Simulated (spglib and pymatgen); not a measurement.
```
PrSiI
1.0
    4.21334     0.00000     0.00000
   -2.10667     3.64886     0.00000
    0.00000     0.00000    11.98837
Pr Si I
2 2 2
Cartesian
  0.00000   0.00000   2.00661
  0.00000   0.00000   9.98176
  0.00000   2.43257   0.07121
  2.10667   1.21629  11.91716
  0.00000   2.43257   7.82948
  2.10667   1.21629   4.15889
```

**Question.** Give the reciprocal lattice vectors (with 2π) and the volume of the Brillouin zone.

**Answer.** rows in 1/Å:
```
1.4913  0.8610  0.0000
0.0000  1.7220  0.0000
0.0000  0.0000  0.5241
```

Zone volume 1.346 Å⁻³.

**Question.** How many irreducible k-points remain of a Γ-centred 6×6×2 mesh, with time reversal?

**Answer.** 14 of 72.

The structure is the DFT-relaxed one (GGA, GGA+U or r2SCAN) of Materials Project entry mp-1206235. By spglib and pymatgen, symprec 0.01 Å.
